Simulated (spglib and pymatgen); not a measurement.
TaBiO4: a form to analyse

```
CELL_PARAMETERS angstrom
      5.57417     0.00000     0.00000
     -0.45101     7.67899     0.00000
     -0.00509    -1.67698     7.58755
ATOMIC_POSITIONS crystal
  Ta 0.74270 0.82490 0.19230
  Ta 0.25730 0.17510 0.80770
  Ta 0.27590 0.15690 0.30650
  Ta 0.72410 0.84310 0.69350
  Bi 0.26630 0.61950 0.38250
  Bi 0.73370 0.38050 0.61750
  Bi 0.21070 0.66830 0.88710
  Bi 0.78930 0.33170 0.11290
  O  0.57830 0.04990 0.22410
  O  0.42170 0.95010 0.77590
  O  0.48910 0.60630 0.67760
  O  0.51090 0.39370 0.32240
  O  0.04300 0.34700 0.35960
  O  0.95700 0.65300 0.64040
  O  0.65380 0.81860 0.44660
  O  0.34620 0.18140 0.55340
  O  0.80150 0.82880 0.94940
  O  0.19850 0.17120 0.05060
  O  0.05890 0.39230 0.82680
  O  0.94110 0.60770 0.17320
  O  0.54210 0.33280 0.86580
  O  0.45790 0.66720 0.13420
  O  0.93930 0.04610 0.71620
  O  0.06070 0.95390 0.28380
```

Q: Write the same structure as an XYZ file.

A: 
```xyz
24
Lattice="5.5742 0.0000 0.0000 -0.4510 7.6790 0.0000 -0.0051 -1.6770 7.5875" Properties=species:S:1:pos:R:3 pbc="T T T"
Ta     3.7669     6.0119     1.4591
Ta     1.3512    -0.0099     6.1285
Ta     1.4656     0.6908     2.3256
Ta     3.6525     5.3112     5.2620
Bi     1.2031     4.1157     2.9022
Bi     3.9150     1.8863     4.6853
Bi     0.8686     3.6442     6.7309
Bi     4.2495     2.3578     0.8566
O      3.1999     0.0074     1.7004
O      1.9182     5.9946     5.8872
O      2.4494     3.5194     5.1413
O      2.6686     2.4826     2.4462
O      0.0814     2.0616     2.7285
O      5.0367     3.9404     4.8591
O      3.2729     5.5371     3.3886
O      1.8451     0.4649     4.1989
O      4.0891     4.7722     7.2036
O      1.0290     1.2298     0.3839
O      0.1472     1.6259     6.2734
O      4.9709     4.3761     1.3142
O      2.8673     1.1036     6.5693
O      2.2508     4.8984     1.0182
O      5.2114    -0.8471     5.4342
O     -0.0933     6.8491     2.1533
```

Structure: Materials Project mp-560261, relaxed with DFT. Analysis: spglib and pymatgen, 0.01 Å.
